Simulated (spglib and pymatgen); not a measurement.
A powder of Fe(BW)$_{2}$ is tetragonal.

Simulated powder pattern, Cu Kα, λ = 1.54184 Å (kinematic, ideal powder, no thermal factors, no anomalous dispersion; the 18 strongest lines at most, above 1 %, up to 2θ = 90°):

```
2θ (°)  I/Imax (%)
------  ----------
27.58           53
31.44           25
35.27           85
35.62           19
42.31           68
45.06           14
45.35          100
50.73           24
56.95           17
58.72          6.1
66.51          6.7
67.91           22
68.79           26
70.17          8.9
74.79           33
75.42          5.9
76.96           24
79.73           13
```

### Question
Index the lines and give the lattice centring and cell parameters.

### Answer
Centring P, a = b = 5.691 Å, c = 3.234 Å, α = β = γ = 90.00°. Lines: 27.58° (001), 31.44° (200), 35.27° (210), 35.62° (111), 42.31° (201), 45.06° (220), 45.35° (211), 50.73° (310), 56.95° (002), 58.72° (311), 66.51° (202), 67.91° (410), 68.79° (212), 70.17° (330), 74.79° (411), 75.42° (222), 76.96° (331), 79.73° (312). The structure behind the pattern has space group P4/mbm (No. 127); the lines alone need not fix it.

Structure: Materials Project mp-613327, relaxed with DFT. Analysis: spglib and pymatgen, 0.01 Å.
